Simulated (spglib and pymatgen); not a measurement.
```yaml
crystal:
  lattice:
    - [-2.14256, 2.14256, 18.36582]
    - [2.14256, -2.14256, 18.36582]
    - [2.14256, 2.14256, -18.36582]
  atoms:
    - { symbol: Pr, position: [0.17254, 0.67254, 0.50000] }
    - { symbol: Pr, position: [0.42254, 0.42254, 0.00000] }
    - { symbol: Pr, position: [0.57746, 0.57746, 0.00000] }
    - { symbol: Pr, position: [0.32746, 0.82746, 0.50000] }
    - { symbol: Mg, position: [0.49999, 0.99999, 0.50000] }
    - { symbol: Mg, position: [0.74999, 0.74999, 0.00000] }
    - { symbol: Mg, position: [0.25001, 0.25001, 0.00000] }
    - { symbol: Mg, position: [0.00001, 0.50001, 0.50000] }
    - { symbol: Si, position: [0.70217, 0.20217, 0.50000] }
    - { symbol: Si, position: [0.95217, 0.95217, 0.00000] }
    - { symbol: Si, position: [0.04783, 0.04783, 0.00000] }
    - { symbol: Si, position: [0.79783, 0.29783, 0.50000] }
    - { symbol: Si, position: [0.86073, 0.36073, 0.50000] }
    - { symbol: Si, position: [0.11073, 0.11073, 0.00000] }
    - { symbol: Si, position: [0.88927, 0.88927, 0.00000] }
    - { symbol: Si, position: [0.63927, 0.13927, 0.50000] }
```

Question: Compute the reciprocal basis b1, b2, b3 (a_i·b_j = 2π δ_ij).

Answer: rows in 1/Å:
```
0.0000  1.4663  0.1711
1.4663  0.0000  0.1711
1.4663  1.4663  0.0000
```

Zone volume 0.7355 Å⁻³.

Question: How many irreducible k-points remain of a Γ-centred 14×14×14 mesh, with time reversal?

Answer: 244 of 2744.

Question: Which high-symmetry points and path would a band plot use?

Answer: Several could match; the one computed here: the path of Hinuma et al. (seekpath, lattice type tI2): Γ–X, X–P, P–N, N–Γ, Γ–M, M–S, S_0–Γ, X–R, G–M.

| point | k1 | k2 | k3 |
|---|---|---|---|
| Γ | 0.0000 | 0.0000 | 0.0000 |
| X | 0.0000 | 0.0000 | 0.5000 |
| P | 0.2500 | 0.2500 | 0.2500 |
| N | 0.0000 | 0.5000 | 0.0000 |
| M | 0.5000 | 0.5000 | -0.5000 |
| S | 0.2534 | 0.7466 | -0.2534 |
| S_0 | -0.2534 | 0.2534 | 0.2534 |
| R | -0.0068 | 0.0068 | 0.5000 |
| G | 0.5000 | 0.5000 | -0.0068 |

The structure is the DFT-relaxed one (GGA, GGA+U or r2SCAN) of Materials Project entry mp-569384. Analysis: spglib and pymatgen, 0.01 Å.
